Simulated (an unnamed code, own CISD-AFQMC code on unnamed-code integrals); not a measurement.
C3H2O, SMILES `C#C[C]O` (lower singlet) (charge 0, multiplicity 1). This singlet lies 0.63 eV below the relaxed triplet at the level B3LYP/cc-pVTZ // PBE0-D3(BJ)/def2-TZVP (unnamed code).

Cartesian coordinates (Å):
```xyz
6

C      1.7047     0.0281    -0.0694
C      0.4945     0.0155    -0.0390
C     -0.8949     0.0144    -0.2680
O     -1.5673    -0.0496     0.8557
H      2.7696     0.0384    -0.0823
H     -2.5066    -0.0468     0.6329
```
Charge 0, spin multiplicity 1.

Frozen-core correlation energies in cc-pVDZ at a geometry from PBE0-D3(BJ)/def2-TZVP, on an HF energy of -189.48565 Ha (<S^2> = 0.00, restricted and unstable towards unrestricted orbitals). Wave-function levels are from the unnamed code, the walk from an own CISD-AFQMC code on the unnamed code integrals (time step 0.005/Ha, trial state from CCSD amplitudes, largest double 0.07).

```
level    correlation energy (mHa)
-------  ------------------------
MP2                        -542.0
CCSD                       -568.2
CCSD(T)                    -590.9
```

Task: What correlation energy does phaseless AFQMC give, and where does it lie among these levels?

Result: -593.6 ± 0.4 mHa (one standard error). AFQMC minus each level: MP2 -51.6 mHa, CCSD -25.4 mHa, CCSD(T) -2.7 mHa.
